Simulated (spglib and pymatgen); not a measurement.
## Co(BW)2 in Immm

Space group Immm (No. 71); a = 3.171 Å, b = 4.544 Å, c = 7.070 Å, α = β = γ = 90.00°

| atom | site | symmetry | x | y | z |
|---|---|---|---|---|---|
| Co | 2a | mmm | 0.0000 | 0.0000 | 0.0000 |
| B | 4h | m2m | 0.0000 | 0.2071 | 0.5000 |
| W | 4j | mm2 | 0.0000 | 0.5000 | 0.2011 |

The cell is strained by +3 % along [001]; perpendicular directions and fractional coordinates are kept.

Q: What space group results, and how do the sites split?

A: Orthorhombic, point group mmm (order 8, from 8), Pearson symbol oI10. Sites in one of the equivalent settings:

Space group Immm (No. 71); a = 3.171 Å, b = 4.544 Å, c = 7.282 Å, α = 90.00°, β = 90.00°, γ = 90.00°

| atom | site | symmetry | x | y | z |
|---|---|---|---|---|---|
| Co | 2a | mmm | 0.0000 | 0.0000 | 0.0000 |
| B | 4h | m2m | 0.0000 | 0.2071 | 0.5000 |
| W | 4j | mm2 | 0.0000 | 0.5000 | 0.2011 |

The structure is the DFT-relaxed one (GGA, GGA+U or r2SCAN) of Materials Project entry mp-7573. Worked out with spglib and pymatgen to 0.01 Å.
